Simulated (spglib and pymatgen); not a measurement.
```cif
data_Co4K4Li4O8
_chemical_formula_sum 'K4 Li4 Co4 O8'
_space_group_name_H-M_alt 'C2/m'
_space_group_IT_number 12
_space_group_name_Hall '-C 2y'
_cell_length_a 10.90742
_cell_length_b 3.38881
_cell_length_c 8.36646
_cell_angle_alpha 90.000
_cell_angle_beta 120.585
_cell_angle_gamma 90.000
loop_
_space_group_symop_operation_xyz
  'x, y, z'
  '-x, -y, -z'
  '-x, y, -z'
  'x, -y, z'
  'x+1/2, y+1/2, z'
  '-x+1/2, -y+1/2, -z'
  '-x+1/2, y+1/2, -z'
  'x+1/2, -y+1/2, z'
loop_
_atom_site_label
_atom_site_type_symbol
_atom_site_symmetry_multiplicity
_atom_site_Wyckoff_symbol
_atom_site_fract_x
_atom_site_fract_y
_atom_site_fract_z
_atom_site_occupancy
K1 K 4 i 0.16451 0.00000 0.12753 1
Li1 Li 4 i 0.33967 0.00000 0.55515 1
Co1 Co 4 i 0.03891 0.00000 0.67869 1
O1 O 4 i 0.46194 0.00000 0.19652 1
O2 O 4 i 0.16451 0.00000 0.56417 1
```

Task: Decompose the zone-centre vibrations into irreducible representations and say which are IR or Raman active.

Result: Point group 2/m, 10 atoms in the primitive cell, 30 modes. Γ = 10Ag + 5Bg + 5Au + 10Bu. Acoustic: Au + 2Bu. IR active: 4Au + 8Bu. Raman active: 10Ag + 5Bg. Silent: none. (Labels as in phonopy's character tables, standard setting.)

The structure is the DFT-relaxed one (GGA, GGA+U or r2SCAN) of Materials Project entry mp-753408. By spglib and pymatgen, symprec 0.01 Å.
